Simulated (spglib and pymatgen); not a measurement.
Data:

```
CELL_PARAMETERS angstrom
     -3.73447     3.73447     3.73447
      3.73447    -3.73447     3.73447
      3.73447     3.73447    -3.73447
ATOMIC_POSITIONS crystal
  Al 0.30810 0.18700 0.49510
  Al 0.69190 0.81300 0.50490
  Al 0.69190 0.18700 0.87890
  Al 0.30810 0.81300 0.12110
  Al 0.49510 0.30810 0.18700
  Al 0.50490 0.69190 0.81300
  Al 0.87890 0.69190 0.18700
  Al 0.12110 0.30810 0.81300
  Al 0.18700 0.49510 0.30810
  Al 0.81300 0.50490 0.69190
  Al 0.18700 0.87890 0.69190
  Al 0.81300 0.12110 0.30810
  Tc 0.00000 0.00000 0.00000
```

Task: Reduce this cell to its standard setting and name the space group.

Result: Cubic, point group m-3, Pearson symbol cI26; the primitive cell holds 13 atoms. Sites, in one of the equivalent choices of origin:

Space group Im-3 (No. 204); a = b = c = 7.469 Å, α = β = γ = 90.00°

```tsv
atom	site	symmetry	x	y	z
Al	24g	m..	0.0000	0.1870	0.3081
Tc	2a	m-3.	0.0000	0.0000	0.0000
```

Structure: Materials Project mp-16719, relaxed with DFT. Analysis: spglib and pymatgen, 0.01 Å.
